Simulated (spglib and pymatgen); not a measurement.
Space group Pnma (No. 62); a = 7.9242 Å, b = 5.9938 Å, c = 10.4847 Å, α = 90.00°, β = 90.00°, γ = 90.00°

```csv
atom,site,symmetry,x,y,z
K,4c,.m.,0.1660,0.7500,0.4193
Ba,4c,.m.,0.0046,0.2500,0.1984
As,4c,.m.,0.2293,0.7500,0.0818
O,4c,.m.,0.1915,0.2500,0.4277
O,8d,1,0.2031,0.0131,0.6597
O,4c,.m.,0.0117,0.7500,0.0762
```

Task: With the formal charges K +1, Ba +2, As +5, O -2, give the electrostatic site potentials and the Ewald energy per formula unit.

Result: Ewald energy -255.68 eV per KBaAsO4 (-24669 kJ/mol). Potentials: K (4c) -9.88 V, Ba (4c) -19.10 V, As (4c) -52.58 V, O (4c at 0.191, 0.250, 0.428) 24.86 V, O (8d) 24.95 V, O (4c at 0.012, 0.750, 0.076) 25.41 V (zero of potential: the cell average). This is the point-charge term alone, without repulsion, polarisation or covalency.

Coordinates from mp-1192590 of the Materials Project (computed, not measured). By spglib and pymatgen, symprec 0.01 Å.
